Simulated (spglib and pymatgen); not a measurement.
Simulated powder pattern, Co Kα, λ = 1.79026 Å (kinematic, ideal powder, no thermal factors, no anomalous dispersion; the 14 strongest lines at most, above 1 %, up to 2θ = 90°):

| 2θ (°) | I/Imax (%) |
|---|---|
| 26.31 | 35 |
| 37.46 | 48 |
| 37.51 | 100 |
| 37.58 | 100 |
| 37.64 | 47 |
| 46.51 | 19 |
| 54.15 | 83 |
| 67.57 | 21 |
| 67.71 | 21 |
| 67.82 | 20 |
| 67.86 | 16 |
| 67.90 | 16 |
| 80.05 | 15 |
| 80.22 | 15 |

**Question.** To which candidate does the pattern belong?
A) Fe2Ni(PO4)2, P2₁/c (No. 14), a = 6.1073 Å, b = 4.7717 Å, c = 10.5260 Å, α = γ = 90.00°, β = 90.28°
B) La2FeNiO6, P2₁/c (No. 14), a = 5.5755 Å, b = 5.5496 Å, c = 9.6306 Å, α = γ = 90.00°, β = 125.23°
C) LaFe3(BO3)4, R32, hexagonal axes (No. 155), a = b = 9.7167 Å, c = 7.7717 Å, α = β = 90.00°, γ = 120.00°
D) La2NiRuO6, P2₁/c (No. 14), a = 5.5537 Å, b = 5.7508 Å, c = 9.6510 Å, α = γ = 90.00°, β = 124.82°

**Answer.** B, La2FeNiO6, P2₁/c (No. 14), a = 5.5755 Å, b = 5.5496 Å, c = 9.6306 Å, α = γ = 90.00°, β = 125.23°

Other candidates: LaFe3(BO3)4, DFT-relaxed, Materials Project mp-22252; La2NiRuO6, DFT-relaxed, Materials Project mp-19176; Fe2Ni(PO4)2, DFT-relaxed, Materials Project mp-17631.

Structure: Materials Project mp-1223335, relaxed with DFT. Worked out with spglib and pymatgen to 0.01 Å.
